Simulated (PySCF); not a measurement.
Gas-phase reaction: 2 SnF2 + 3 Cl2 = 2 SnCl3 + 4 F

Method: PySCF energies (xtb for GFN2) plus ideal-gas RRHO corrections (1 bar). † marks an energy on the PBE0/def2-TZVP geometry and frequencies; other levels use their own. Open shells (unrestricted): SnCl3 (multiplicity 2), F (multiplicity 2); the rest are closed-shell singlets. GFN2 has no spin-polarisation term. Spin-orbit splitting is ignored; it lowers the true energy and changes the entropy of F. Sn: scalar-relativistic def2 core potential, no spin-orbit coupling. SnCl3: computed as isolated molecules; such fragments, hydroxides, amides, oligomers or adducts are transient or little studied in the gas.

PBE0/def2-TZVP gives ΔH°(298 K) = 776 kJ.

**Question.** What do LDA/def2-TZVP†, PBE/def2-TZVP†, GFN2-xTB give?

**Answer.** LDA/def2-TZVP†: 1151 kJ; PBE/def2-TZVP†: 934 kJ; GFN2-xTB: 993 kJ. For scale, ΔH°(298 K) is 776 kJ at this level, 821 kJ at ωB97M-V/def2-TZVP†, and runs from 181 to 1151 kJ over the 17 levels computed († marks an energy on the PBE0/def2-TZVP geometry).
